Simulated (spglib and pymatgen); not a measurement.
Total pair distribution g(r) of the ideal crystal, all pairs weighted alike, broadened by a Gaussian of σ = 0.08 Å:

```
r (Å) | g(r)
      2.1 |  0.00
      2.2 |  0.07
      2.3 | ####### 1.05
      2.4 | ########################### 3.81
      2.5 | ############################ 4.02
      2.6 | ################ 2.32
      2.7 | ###### 0.88
      2.8 | # 0.10
      2.9 |  0.00
      3.0 |  0.00
      3.1 |  0.00
      3.2 |  0.00
      3.3 |  0.00
      3.4 |  0.00
      3.5 |  0.00
      3.6 |  0.00
      3.7 |  0.05
      3.8 | #### 0.61
      3.9 | ############## 1.96
      4.0 | ######################### 3.65
      4.1 | ############################## 4.30
      4.2 | ############## 2.02
      4.3 | ###### 0.86
      4.4 | ## 0.31
      4.5 | ## 0.24
      4.6 | ######### 1.28
      4.7 | ################### 2.69
      4.8 | ####################### 3.31
      4.9 | ############## 2.06
      5.0 | ### 0.43
      5.1 |  0.02
      5.2 |  0.00
      5.3 |  0.00
      5.4 |  0.00
      5.5 |  0.01
      5.6 | ## 0.25
      5.7 | ######### 1.33
      5.8 | ########## 1.48
      5.9 | ## 0.35
      6.0 | # 0.09
```

### Question
To which candidate does the pair distribution belong?
(A) ZnCu2SnS4, I-4 (No. 82), a = b = 5.4103 Å, c = 10.8224 Å, α = β = γ = 90.00°
(B) ZnCu2SiSe4, I-4 (No. 82), a = b = 5.6193 Å, c = 11.1100 Å, α = β = γ = 90.00°
(C) ZnCu2SnSe4, I-42m (No. 121), a = b = 5.7577 Å, c = 11.5208 Å, α = β = γ = 90.00°
(D) ZnCu2SiSe4, Pmn2₁ (No. 31), a = 7.8339 Å, b = 6.8440 Å, c = 6.5111 Å, α = β = γ = 90.00°

### Answer
C, ZnCu2SnSe4, I-42m (No. 121), a = b = 5.7577 Å, c = 11.5208 Å, α = β = γ = 90.00°

Other candidates: ZnCu2SnS4, DFT-relaxed, Materials Project mp-1079541; ZnCu2SiSe4, DFT-relaxed, Materials Project mp-1232332; ZnCu2SiSe4, DFT-relaxed, Materials Project mp-1104843.

Coordinates from mp-16564 of the Materials Project (computed, not measured). Worked out with spglib and pymatgen to 0.01 Å.
